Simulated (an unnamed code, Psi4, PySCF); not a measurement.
Reaction (SMILES): C1=CCC1 [cyclobutene] → [C]1=CCC1 + H atom (the C-H bond breaks)

Quantity: bond dissociation energy (electronic), in kcal/mol. Set-up: 6-311+G** with 5d; non-relativistic; six Cartesian d functions in 6-31G* and its kin unless marked 5d; UHF or UKS for open shells; dispersion terms only where a functional's name holds one; LANL2DZ all-electron up to Ne; no spin-orbit coupling; frozen cores in correlated levels. First-principles rows: single points at B3LYP-D3(BJ) geometries (unnamed code). A UHF reference is markedly spin-contaminated in at least one set, which strains HF and MP2.

```tsv
level	program	bond dissociation energy (electronic) (kcal/mol)
SVWN5/6-31G*	unnamed code	126.3
B3LYP/6-31G*	unnamed code	116.6
PBE0/6-31G*	unnamed code	115.2
M06-2X/6-311+G**	PySCF	116.7
wB97X-D/6-311+G**	Psi4	116.9
MP2/LANL2DZ	unnamed code	115.4
MP2/6-311+G**	unnamed code	119.7
wB97X-V/def2-TZVPD	unnamed code	117.5
B2PLYP-D3(BJ)/def2-TZVPD	unnamed code + dftd3	116.2
```

No value to compare with is used here. The 7 habitual levels span 115.2 (PBE0/6-31G*) to 126.3 kcal/mol (SVWN5/6-31G*); B2PLYP-D3(BJ)/def2-TZVPD gives 116.2.

The levels are drawn from those run, B3LYP/6-31G* more often than the rest, none by its result; runs whose electronic state is in doubt are left out.
